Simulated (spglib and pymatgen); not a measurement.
HfBeSi: a form to analyse

A powder of HfBeSi is hexagonal.

Simulated powder pattern, Ag Kα, λ = 0.560885 Å (kinematic, ideal powder, no thermal factors, no anomalous dispersion; the 18 strongest lines at most, above 1 %, up to 2θ = 30°):

```tsv
2θ (°)	I/Imax (%)
9.06	23
10.06	69
11.04	1.7
13.55	100
17.47	30
18.17	9.1
19.71	21
20.20	12
20.81	22
22.17	26
25.31	21
26.83	10
27.30	9.7
27.40	1.3
28.37	25
29.25	11
```

Question: Assign Miller indices and find the cell.

Answer: Centring P, a = 3.6934 Å, b = 3.6934 Å, c = 7.1053 Å, α = 90.00°, β = 90.00°, γ = 120.00°. Lines: 9.06° (0002), 10.06° (1 0 -1 0), 11.04° (1 0 -1 1), 13.55° (1 0 -1 2), 17.47° (1 1 -2 0), 18.17° (0004), 19.71° (1 1 -2 2), 20.20° (2 0 -2 0), 20.81° (1 0 -1 4), 22.17° (2 0 -2 2), 25.31° (1 1 -2 4), 26.83° (2 1 -3 0), 27.30° (2 0 -2 4), 27.40° (0006), 28.37° (2 1 -3 2), 29.25° (1 0 -1 6). The structure behind the pattern has space group P6₃/mmc (No. 194); the lines alone need not fix it.

The structure is the DFT-relaxed one (GGA, GGA+U or r2SCAN) of Materials Project entry mp-12571. By spglib and pymatgen, symprec 0.01 Å.
